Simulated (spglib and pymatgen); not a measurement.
Simulated powder pattern, Co Kα, λ = 1.79026 Å (kinematic, ideal powder, no thermal factors, no anomalous dispersion; the 14 strongest lines at most, above 1 %, up to 2θ = 90°):

```csv
2θ (°),I/Imax (%)
35.63,22
39.93,83
41.25,5.4
41.35,100
51.28,62
55.62,11
58.75,29
66.90,37
75.26,16
75.46,20
81.71,23
88.97,9.2
89.57,6.7
89.90,23
```

Problem. To which candidate does the pattern belong?
(A) Nd(CuGe)2, I4/mmm (No. 139), a = b = 4.1374 Å, c = 10.1656 Å, α = β = γ = 90.00°
(B) Nd(MnGe)2, I4/mmm (No. 139), a = b = 4.1733 Å, c = 11.1153 Å, α = β = γ = 90.00°
(C) Nd(AlGe)2, P-3m1 (No. 164), a = b = 4.2544 Å, c = 6.9108 Å, α = β = 90.00°, γ = 120.00°
(D) NdAl3Cu, I4mm (No. 107), a = b = 4.2145 Å, c = 10.6071 Å, α = β = γ = 90.00°

Solution. A, Nd(CuGe)2, I4/mmm (No. 139), a = b = 4.1374 Å, c = 10.1656 Å, α = β = γ = 90.00°

Other candidates: Nd(AlGe)2, DFT-relaxed, Materials Project mp-10581; NdAl3Cu, DFT-relaxed, Materials Project mp-1069375; Nd(MnGe)2, DFT-relaxed, Materials Project mp-21420.

Coordinates from mp-3177 of the Materials Project (computed, not measured). By spglib and pymatgen, symprec 0.01 Å.
